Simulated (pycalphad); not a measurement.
Source of the numbers: pycalphad with the COST 507 light-alloy database (1999); pressure 1 atm. No gas phase is included, though pure Mg would boil below 1650 K. These are 1990s assessments: newer ones move some temperatures and phases. Kinetics are ignored, which matters at the lower temperatures.

How does the equilibrium phase assembly of Mg-12.4Cu-77.1Al (at.%) change on cooling from 1650 K to 370 K?


```csv
T (K),phases above,phases below
803.7,liquid,fcc + liquid
778.2,fcc + liquid,fcc + liquid + SPHASE
776.0,fcc + liquid + SPHASE,ALCU_THETA + fcc + SPHASE
```
Changes were sought between steps of 40 K, so a narrower field can be missed.

Database names, with the compositions (at.%) that they take in these runs: SPHASE: Al 50 Mg 25 Cu 25; ALCU_THETA: Al 67 Cu 32.
